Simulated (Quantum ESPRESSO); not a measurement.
Quick settings and what they miss: TlPb (R-3m, 2 atoms in the cell)

Self-consistent single point.

```
TlPb
1.0
    1.73359    -1.00089     5.78125
    0.00000     2.00177     5.78125
   -1.73359    -1.00089     5.78125
Tl Pb
1 1
Cartesian
  0.00000   0.00000   8.67187
  0.00000   0.00000   0.00000
```

Level of theory: PBEsol, GBRV 1.5 ultrasoft (PBESOL) pseudopotentials (plane waves; Quantum ESPRESSO).

Base settings: ecutwfc = 40 Ry; ecutrho = 200 Ry; occupations = smearing; smearing = methfessel-paxton; degauss = 0.0147 Ry; potentials = {Tl: tl_pbesol_v1.2.uspp.F.UPF, Pb: pb_pbesol_v1.uspp.F.UPF}; K_POINTS = automatic 8 8 8 0 0 0; conv_thr = 1e-10 Ry; mixing_beta = 0.7.

Tight run (finer mesh or higher cutoff; not a proven limit): ecutwfc: 40 Ry → 56 Ry; ecutrho: 200 Ry → 280 Ry; conv_thr: 1e-10 Ry → 7.3e-11 Ry; K_POINTS: automatic 8 8 8 0 0 0 → automatic 11 11 11 0 0 0. It gave Fermi level (on the code's own zero) 10.47 eV; pressure -1.35 GPa.

Quick runs, as changes from the base:
- A: the base itself
- B: ecutwfc: 40 Ry → 28 Ry; ecutrho: 200 Ry → 140 Ry; degauss: 0.0147 Ry → 0.0099958 Ry; conv_thr: 1e-10 Ry → 7.3e-05 Ry
- C: ecutwfc: 40 Ry → 24 Ry; ecutrho: 200 Ry → 120 Ry; conv_thr: 1e-10 Ry → 7.3e-05 Ry; K_POINTS: automatic 8 8 8 0 0 0 → automatic 1 1 1 1 1 1
- D: pseudopotentials: {Tl: tl_pbesol_v1.2.uspp.F.UPF, Pb: pb_pbesol_v1.uspp.F.UPF} → {Tl: tl_lda_v1.2.uspp.F.UPF, Pb: pb_lda_v1.uspp.F.UPF}; K_POINTS: automatic 8 8 8 0 0 0 → automatic 4 4 4 0 0 0 [LDA (PZ)]
- E: ecutwfc: 40 Ry → 24 Ry; ecutrho: 200 Ry → 120 Ry; conv_thr: 1e-10 Ry → 7.3e-05 Ry; K_POINTS: automatic 8 8 8 0 0 0 → automatic 3 3 3 0 0 0
- F: ecutwfc: 40 Ry → 20 Ry; ecutrho: 200 Ry → 100 Ry; smearing: methfessel-paxton → gaussian; K_POINTS: automatic 8 8 8 0 0 0 → automatic 2 2 2 1 1 1

Energies are extrapolated to zero smearing width, which holds to low order in the width alone (under cold and Methfessel-Paxton smearing the free energy itself is taken).

Dashes: energy of D, another energy zero.

† marks runs with another functional, U, potentials or spin treatment: their distance from the tight run is not a convergence error alone.

The count of work is k-points × plane waves × bands × iterations; it is no time. 

The starting cell comes from a database of computed structures (which also holds hypothetical and non-ambient phases and stackings), without a prior relaxation at this level. Its lattice was rescaled by a random factor within 2.5 % of one.

```
run  energy less tight (meV/atom)  pressure less tight (GPa)  count of work / tight
---  ----------------------------  -------------------------  ---------------------
A                            23.9                      -0.72                   0.30
B                            79.6                       2.44                  0.064
C                          -222.4                     -17.82                0.00075
D†                              –                      -2.37                  0.054
E                           390.8                      -3.92                 0.0058
F                          -145.4                     -20.33                 0.0026
```

Among the runs at the tight run's level, the energy misses run from 23.9 to 390.8 meV/atom.
